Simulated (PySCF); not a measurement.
Gas-phase reaction: TaCl₄NH₂ + 2 Cl ⇌ TaCl₅ + HCl + NH

Method: PySCF energies plus ideal-gas RRHO corrections (1 bar). † marks an energy on the PBE0/def2-TZVP geometry and frequencies. CCSD(T) freezes the core. Open shells (unrestricted): Cl (multiplicity 2, electronic degeneracy 6), NH (multiplicity 3); the rest are closed-shell singlets. Spin-orbit splitting is ignored; it lowers the true energy and changes the entropy of Cl. Ta: scalar-relativistic def2 core potential, no spin-orbit coupling. TaCl₄NH₂: computed as isolated molecules; such fragments, hydroxides, amides, oligomers or adducts are transient or little studied in the gas. CCSD(T) isn't extrapolated to the basis-set limit. The harmonic model lacks anharmonicity and excited electronic states, which grow with temperature; levels with a mode under 35 cm⁻¹ are left out. Soft modes under 120 cm⁻¹ make the harmonic entropy rough for TaCl₄NH₂, TaCl₅.

ΔH° and ΔS° at 298 K: BLYP/def2-TZVP† -38 kJ, 26 J/K; CCSD(T)/def2-SVP† -23 kJ, 26 J/K; HF/def2-TZVP† -54 kJ, 26 J/K.

Question: With the heat capacities included, give log10 K (1 bar) at 500, 800, 1000, 1400, 2000 K from BLYP/def2-TZVP†, CCSD(T)/def2-SVP†, HF/def2-TZVP†.

Answer: 
```tsv
T (K)	BLYP/def2-TZVP†	CCSD(T)/def2-SVP†	HF/def2-TZVP†
500	5.3	3.8	7.1
800	3.8	2.9	4.9
1000	3.3	2.5	4.1
1400	2.6	2.1	3.2
2000	2.1	1.7	2.5
```
